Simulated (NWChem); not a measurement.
# CHClFNOSi; SMILES N#CO[Si@@H](F)Cl

```xyz
7

N      0.3272    -3.3026    -0.0760
C      0.4057    -2.1614     0.1189
O      0.5234    -0.9053     0.3527
Si    -0.3225     0.3603    -0.3810
F     -1.7769     0.4065     0.2878
Cl     0.7078     2.0302     0.0921
H     -0.4367     0.1142    -1.8253
```
Atoms are numbered in this order, from 1.

Program: NWChem. Pople sets run with spherical d functions. Coordinates come from a PBE0/def2-SVP optimisation. Total energies compare along this basis series because the functional is fixed.

```json
[
 {"level": "PBE0/STO-3G", "basis functions": "39", "energy (Ha)": "-1005.7188", "highest occupied level (eV)": "[?]", "orbital gap (eV)": "9.08", "dipole (D)": "[?]"},
 {"level": "PBE0/3-21G", "basis functions": "64", "energy (Ha)": "-1012.5169", "highest occupied level (eV)": "-9.06", "orbital gap (eV)": "8.75", "dipole (D)": "3.12"},
 {"level": "PBE0/6-31G*", "basis functions": "94", "energy (Ha)": "-1017.7302", "highest occupied level (eV)": "-8.99", "orbital gap (eV)": "9.02", "dipole (D)": "3.52"},
 {"level": "PBE0/6-31+G*", "basis functions": "118", "energy (Ha)": "-1017.7452", "highest occupied level (eV)": "-9.26", "orbital gap (eV)": "8.67", "dipole (D)": "3.79"},
 {"level": "PBE0/6-311G**", "basis functions": "130", "energy (Ha)": "-1017.8584", "highest occupied level (eV)": "-9.17", "orbital gap (eV)": "8.90", "dipole (D)": "3.63"},
 {"level": "PBE0/6-311++G**", "basis functions": "155", "energy (Ha)": "-1017.8673", "highest occupied level (eV)": "-9.29", "orbital gap (eV)": "8.65", "dipole (D)": "3.85"}
]
```

Q: What belongs in the gaps?

A: 
- PBE0/STO-3G, highest occupied level (eV): -6.11
- PBE0/STO-3G, dipole (D): 3.08
